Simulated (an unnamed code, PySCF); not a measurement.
C3H6Ge, SMILES `C=[CH][Ge][CH3]` (excited triplet; C–C–Ge–C torsion 0°) (charge 0, multiplicity 3). This triplet is an excited state, 1.33 eV above the relaxed singlet at the level B3LYP-D3(BJ)/def2-TZVP (PySCF).

Computed with CAM-B3LYP/cc-pVTZ // B3LYP-D3(BJ)/def2-TZVP (unnamed code).

Input for the unnamed code:
```yaml
crystal:
  periodic: [false, false, false]
  atoms:
    - { symbol: C, position_ang: [1.729099, 0.252051, -0.316162] }
    - { symbol: C, position_ang: [1.286359, -0.327049, 0.810936] }
    - { symbol: Ge, position_ang: [-0.578882, -0.609752, 1.19491] }
    - { symbol: C, position_ang: [-1.895125, 0.004546, -0.175146] }
    - { symbol: H, position_ang: [1.061702, 0.602972, -1.0948] }
    - { symbol: H, position_ang: [2.789597, 0.394281, -0.495791] }
    - { symbol: H, position_ang: [1.993281, -0.662518, 1.561495] }
    - { symbol: H, position_ang: [-1.709883, -0.531127, -1.106156] }
    - { symbol: H, position_ang: [-2.905901, -0.200533, 0.169062] }
    - { symbol: H, position_ang: [-1.77025, 1.07713, -0.324162] }
basis:
  gaussian: { orbitals: cc-pVTZ }
hamiltonian:
  xc: cam_b3lyp
magnetization:
  spin_polarized: true
  initial_magnetization: 2
```

Output:

```
Functional definition: CAM-B3LYP
1259 factors; their error is unknown
325 factors; integrals over basis functions are off by at most 1.0e-5 eV
mean field evaluation 1: about -59714.6495 eV, gradient 5.0e1 eV
mean field evaluation 2: about -59696.1389 eV, gradient 7.4e1 eV
mean field evaluation 4: about -59727.2513 eV, gradient 6.4e0 eV
mean field evaluation 8: about -59727.6251 eV, gradient 2.3e-1 eV
mean field evaluation 16: about -59727.7727 eV, gradient 3.1e-3 eV
mean field -59727.77268109 eV, -2194.9551610917 hartree, gradient 5.4e-5 eV, S^2 2.016808; 0 other end points of the search recorded, 0 dependent functions left out
reference -59727.77280435 eV, -2194.9551656214 hartree; 29, 27 occupied and 188, 190 virtual orbitals, 1259 factors
Total energy: -59727.77280435 eV, -2194.9551656214 hartree
```
